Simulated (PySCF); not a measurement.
Gas-phase reaction: 2 CH4 + 3 C2H4 → 2 C4H10 (n-butane)

Computed with PySCF (xtb for GFN2) and rigid-rotor harmonic-oscillator thermochemistry at 1 bar. Table values come from the NASA 1993 polynomials. † marks an energy on the PBE0/def2-TZVP geometry and frequencies; other levels use their own. CCSD(T) freezes the core. 6-31G* has spherical d functions here. All species are closed-shell singlets. B3LYP is the form with VWN-RPA correlation. CCSD(T) isn't extrapolated to the basis-set limit.

Levels: a) PBE/def2-SVP; b) B3LYP/6-31G*; c) BLYP/def2-TZVP†; d) GFN2-xTB; e) CCSD(T)/def2-SVP†.

Q: Order the levels by the distance of their ΔH°(298 K) from the table for this reaction, closest first.

A: b (-9 kJ), e (-27 kJ), a (-51 kJ), c (+99 kJ), d (-133 kJ)

The table gives -260 kJ. The order holds for this reaction alone, and for the 1993 entries, some of which have been revised since.
